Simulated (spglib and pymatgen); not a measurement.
Total pair distribution g(r) of the ideal crystal, all pairs weighted alike, broadened by a Gaussian of σ = 0.08 Å:

```tsv
r (Å)	g(r)
2.5	0.00
2.6	0.03
2.7	0.91
2.8	6.32
2.9	9.22
3.0	2.83
3.1	0.18
3.2	0.00
3.3	0.00
3.4	0.00
3.5	0.00
3.6	0.00
3.7	0.00
3.8	0.01
3.9	0.27
4.0	1.69
4.1	2.24
4.2	0.62
4.3	0.04
4.4	0.00
4.5	0.00
4.6	0.00
4.7	0.01
4.8	0.47
4.9	3.75
5.0	6.33
5.1	2.24
5.2	0.17
5.3	0.00
5.4	0.00
5.5	0.02
5.6	0.37
5.7	1.91
5.8	2.07
5.9	0.47
6.0	0.02
```

### Question
Pick the candidate that matches the pair distribution.
A. Sn2Au, Pbca (No. 61), a = 6.9561 Å, b = 7.0665 Å, c = 12.0363 Å, α = β = γ = 90.00°
B. La7Pd3, P6₃mc (No. 186), a = b = 10.3554 Å, c = 6.6268 Å, α = β = 90.00°, γ = 120.00°
C. PdAu3, Pm-3m (No. 221), a = b = c = 4.0711 Å, α = β = γ = 90.00°
D. In7Pd3, Im-3m (No. 229), a = b = c = 9.5168 Å, α = β = γ = 90.00°

### Answer
C, PdAu3, Pm-3m (No. 221), a = b = c = 4.0711 Å, α = β = γ = 90.00°

Other candidates: La7Pd3, DFT-relaxed, Materials Project mp-1105925; In7Pd3, DFT-relaxed, Materials Project mp-568655; Sn2Au, DFT-relaxed, Materials Project mp-1462.

Coordinates from mp-973834 of the Materials Project (computed, not measured). Analysis: spglib and pymatgen, 0.01 Å.
